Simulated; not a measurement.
Unnamed-code run on CaAl2SiO8H4 (P1, 32 atoms in the cell): self-consistent single point

Method: PBEsol, default PAW files made with PBE (plane waves; the unnamed code).

This input was run:

Input for the unnamed code:
```yaml
crystal:
  lattice:
    - [-2.476000, 2.476000, 11.637500]
    - [2.476000, -2.476000, 11.637500]
    - [2.476000, 2.476000, -11.637500]
  atoms:
    - { symbol: Ca, position_ang: [0.051375, 2.462503, 5.848740] }
    - { symbol: Ca, position_ang: [-0.072656, -0.024671, -0.055860] }
    - { symbol: Al, position_ang: [0.114220, 2.579341, 2.167938] }
    - { symbol: Al, position_ang: [0.021108, 0.052018, 19.588857] }
    - { symbol: Al, position_ang: [0.064634, -0.130703, 3.742969] }
    - { symbol: Al, position_ang: [-0.168026, 2.448541, 9.504276] }
    - { symbol: Si, position_ang: [2.433361, 0.083761, 5.922428] }
    - { symbol: Si, position_ang: [0.013561, -0.015557, 11.636092] }
    - { symbol: O, position_ang: [2.898547, 1.297298, 6.589350] }
    - { symbol: O, position_ang: [1.326034, 3.153174, 0.878177] }
    - { symbol: O, position_ang: [1.811424, -1.195950, 6.600871] }
    - { symbol: O, position_ang: [1.255493, -0.807198, 12.527524] }
    - { symbol: O, position_ang: [1.772940, 1.174451, -0.790186] }
    - { symbol: O, position_ang: [3.595952, -0.594208, 4.915855] }
    - { symbol: O, position_ang: [0.810318, 1.175825, 10.767981] }
    - { symbol: O, position_ang: [1.214787, 0.575791, 4.966710] }
    - { symbol: O, position_ang: [0.999861, 0.851940, 2.193541] }
    - { symbol: O, position_ang: [1.757126, 0.875016, -3.653116] }
    - { symbol: O, position_ang: [1.665546, 1.602695, 13.864499] }
    - { symbol: O, position_ang: [0.742191, 1.597055, 8.121276] }
    - { symbol: O, position_ang: [1.467369, -0.799845, 15.243600] }
    - { symbol: O, position_ang: [0.897701, 4.006433, -2.183998] }
    - { symbol: O, position_ang: [0.960921, 3.354099, 3.604064] }
    - { symbol: O, position_ang: [1.595700, -1.524461, 9.366733] }
    - { symbol: H, position_ang: [1.995386, 1.100738, 1.946849] }
    - { symbol: H, position_ang: [1.301113, 1.806851, -3.802157] }
    - { symbol: H, position_ang: [0.569460, 1.484788, 13.611150] }
    - { symbol: H, position_ang: [0.922355, 0.612929, 7.656870] }
    - { symbol: H, position_ang: [3.051593, 1.400968, 3.874508] }
    - { symbol: H, position_ang: [1.064111, 3.022691, -2.061490] }
    - { symbol: H, position_ang: [-0.442503, 1.102912, 15.505002] }
    - { symbol: H, position_ang: [1.449000, -0.541219, 9.738400] }
kpoints:
  mp_grid: { grid: [4, 4, 6] }
hamiltonian:
  xc: pbesol
  pseudopotentials: { kind: paw }
scf:
  occupations: { method: gaussian, width: 0.1 eV }
output:
  forces: true
  eigenvalues: true
  stress: true
```

The program printed (abridged):

```
WARN basis.ecutwfc = 420 eV, the default
WARN dft: RAYON_NUM_THREADS=1 ignored (pool sized by the plan → 1); use --threads N
basis.fft_grid_basis auto: the FFT boxes are laid along the combinations [[1, 0, 1], [0, 1, 1], [0, 0, 1]] of the cell's own vectors, 4.952, 4.952 and 12.153 Å …
Pseudopotentials: kind: paw
Pseudopotential: Ca, paw, valence charge 10
Pseudopotential: Al, paw, valence charge 3
Pseudopotential: Si, paw, valence charge 4
Pseudopotential: O, paw, valence charge 6
Pseudopotential: H, paw, valence charge 1
Crystal: 32 atoms, lattice volume = 285.378 Å³
Basis set: ecut = 420 eV, 5563 PW (Γ), FFT grids on a1+a3, a2+a3, a3, exchange–correlation on 72×72×180 points (8 copies of the dense FFT grid, shifted against one another)
Bands: 104, of which v1, the nominal top of the filled ones, is band 72 counted from 1 (71 counted from 0)
Symmetry: 1 space group operations
Space group: P1 (ITA 1), of the structure as read, at distance tolerance 6.6e-5 Å
k-points: 52 of 96 (time reversal used)
PAW frozen core: Ca, regenerated for the run's functional, and the local potential with it
PAW frozen core: Al, regenerated for the run's functional, and the local potential with it
PAW frozen core: Si, regenerated for the run's functional, and the local potential with it
PAW frozen core: O, regenerated for the run's functional, and the local potential with it
Initial density: superposition of atomic densities (neutral atoms: chi_scale 0, normalization atom), corrected by the library's trained network
Initial wavefunctions: pseudopotential atomic-orbital guess
Eigensolver: davidson
Functional: x = pbesol(κ = 0.804, μ = 0.12345679012345678), c = pbesol(β = 0.046)
SCF iter   1: F=—  HF=-16056.555247 eV  |F-HF|=—  |Δ(HF+E_count)|=         —  Δρ=1.32e-2  dr2=3.94e-1  ethr=1.77e-3  ⟨swp⟩=7.4  Hψ=27106  notcnv=0  defer=586
all-band conjugate gradients solve this SCF's bands
preconditioner: auto → Resta (q_TF=auto, 2.434 Å⁻¹)
SCF iter   2: F=—  HF=-16056.449824 eV  |F-HF|=—  |Δ(HF+E_count)|=   1.05e-1  Δρ=3.07e-3  dr2=1.96e-2  ethr=2.74e-4  ⟨swp⟩=2.0  Hψ=8859  notcnv=0  defer=1396
SCF iter   3: F=—  HF=-16056.446778 eV  |F-HF|=—  |Δ(HF+E_count)|=   3.05e-3  Δρ=1.47e-3  dr2=5.57e-3  ethr=1.36e-5  ⟨swp⟩=2.1  Hψ=6618  notcnv=0  defer=1396
SCF iter   4: F=—  HF=-16056.446590 eV  |F-HF|=—  |Δ(HF+E_count)|=   1.87e-4  Δρ=8.84e-4  dr2=1.92e-3  ethr=3.86e-6  ⟨swp⟩=2.1  Hψ=6666  notcnv=0  defer=1396
SCF iter   5: F=—  HF=-16056.446290 eV  |F-HF|=—  |Δ(HF+E_count)|=   3.00e-4  Δρ=1.85e-4  dr2=1.07e-4  ethr=1.34e-6  ⟨swp⟩=2.0  Hψ=6543  notcnv=0  defer=1396
SCF iter   6: F=—  HF=-16056.446312 eV  |F-HF|=—  |Δ(HF+E_count)|=   2.16e-5  Δρ=5.62e-5  dr2=9.79e-6  ethr=7.45e-8  ⟨swp⟩=2.0  Hψ=6490  notcnv=0  defer=1396
SCF iter   7: F=—  HF=-16056.446430 eV  |F-HF|=—  |Δ(HF+E_count)|=   1.18e-4  Δρ=2.69e-5  dr2=1.72e-6  ethr=6.80e-9  ⟨swp⟩=2.0  Hψ=7782  notcnv=0  defer=1412
SCF iter   8: F=—  HF=-16056.446430 eV  |F-HF|=—  |Δ(HF+E_count)|=   9.38e-8  Δρ=8.33e-6  dr2=1.88e-7  ethr=1.19e-9  ⟨swp⟩=2.0  Hψ=7743  notcnv=0  defer=1412
SCF iter   9: F=-16056.446430 eV  HF=-16056.446430 eV  |F-HF|=2.86e-9  |Δ(HF+E_count)|=   1.01e-7  Δρ=2.90e-6  dr2=2.24e-8  ethr=6.94e-11  ⟨swp⟩=14.5  Hψ=31108  notcnv=0
SCF 1 converged in 9 iterations: F = -16056.446430 eV  dr2 = 2.24e-8
SCF converged after 9 iterations
Free energy (F): -16056.446430 eV
Harris-Foulkes:  -16056.446430 eV  (|F-HF|=2.86e-9)
Internal energy: -16056.446430 eV  (E = F + TS)
E sigma→0 (E₀):  -16056.446430 eV
Fermi energy:    7.103394 eV
--- Per-component energies (eV) ---
  E_band       = -512.773768
  E_kinetic    = 3688.520868
  E_local      = -7739.686050  (includes V_loc(G=0)·N_el)
  E_nonlocal   = 1001.771317
  E_hartree    = 2713.578823
  E_xc         = -1787.337571
  E_vxc        = -2155.406155  (∫ρ·V_xc dr)
  E_paw        = -6940.547207  (= ΣΔE_a)
  E_vpaw       = -735.163755  (= ΣTr[D̂ρ^β])
  E_aug_tail   = 0.031678  (compensation charges beyond the density's cutoff)
  E_ewald      = -6993.720160
  E_core_change = 0.941873  (= ΣΔE_core)
  E_smearing   = -0.000000  (= −TS)
  E_closure    = 0.000000  (closes the sum)
  Σ components = -16056.446430   (vs F -16056.446430, Δ=0.00e0)
--- Forces (eV/Å), atoms counted from 1 ---
  atom   1  Ca    -0.41365545    -0.08695692    -1.06547453
  atom   2  Ca     0.51064006     0.41453294     1.11236351
  atom   3  Al    -0.59292760    -3.65224861    -0.83785090
  atom   4  Al    -1.83045414    -0.29662892    -0.33851066
  atom   5  Al    -1.91645724     3.95393309    -0.33506508
  atom   6  Al     4.78162275     1.59738330     1.83161991
   [... 21 lines left out ...]
  atom  28  H     -0.94225697     2.81730966     2.18144070
  atom  29  H     -0.34669083     0.20464059    -0.48946098
  atom  30  H     -0.49797365     0.93045807    -0.15403927
  atom  31  H     -2.99224221    -0.90531407    -0.82432644
  atom  32  H      0.62444538    -2.07611066    -1.23159779
  max |Σ_I F_I| component: 5.66e-5 eV/Å
--- Stress (GPa, compression-positive) ---
       -4.714223       2.411723       0.539828
        2.411723       2.527322       0.838831
        0.539829       0.838832       1.085541
  P = ⅓ Tr σ = -0.3671 GPa (-3.671 kbar)
  The stress holds the Pulay correction. Without it, at fixed plane waves, as pw.x and ABINIT print it: P = -1.1536 GPa
--- Band table (eV; the first three rows and the last of 52) ---
  k-point 0: bands = ["-32.6549", "-31.7384", "-15.1244", "-14.3588", "-14.2022", "-14.1011", "-13.9994", "-13.6881", "-13.5187", "-13.4190", "-13.3045", "-13.0651", "-12.9450", "-12.8449", "-12.4506", "-12.3539", "-12.2461", "-11.9852", "-11.7091", [...]
  k-point 1: bands = ["-32.6548", "-31.7382", "-15.0572", "-14.4330", "-14.3230", "-14.0370", "-13.8444", "-13.6173", "-13.5625", "-13.4998", "-13.2860", "-13.0823", "-12.9245", "-12.6716", "-12.5126", "-12.3663", "-12.2707", "-12.0675", "-11.7060", [...]
  k-point 2: bands = ["-32.6544", "-31.7379", "-14.9036", "-14.4328", "-14.3507", "-14.0651", "-13.7613", "-13.6366", "-13.5639", "-13.4736", "-13.3214", "-13.1312", "-12.9122", "-12.6365", "-12.5698", "-12.4729", "-12.2303", "-12.0640", "-11.7165", [...]
  k-point 51: bands = ["-32.6549", "-31.7384", "-15.1242", "-14.3629", "-14.2029", "-14.1000", "-13.9962", "-13.6808", "-13.5085", "-13.4183", "-13.3250", "-13.0606", "-12.9764", "-12.8193", "-12.4531", "-12.3379", "-12.2487", "-11.9966", [...]
```

The run converged in 9 iterations.

The starting cell comes from a database of published, mostly measured structures (it also holds non-ambient and calculated ones), without a prior relaxation at this level. Its atoms were displaced at random from the sites of space group no. 88. Forces in this geometry exceed 1 eV/Å. The unnamed code's pressure includes its estimate of the finite-basis (Pulay) stress. Without the estimate this run gives -1.15 GPa.

Cost on one core of a shared machine: roughly 2 min.
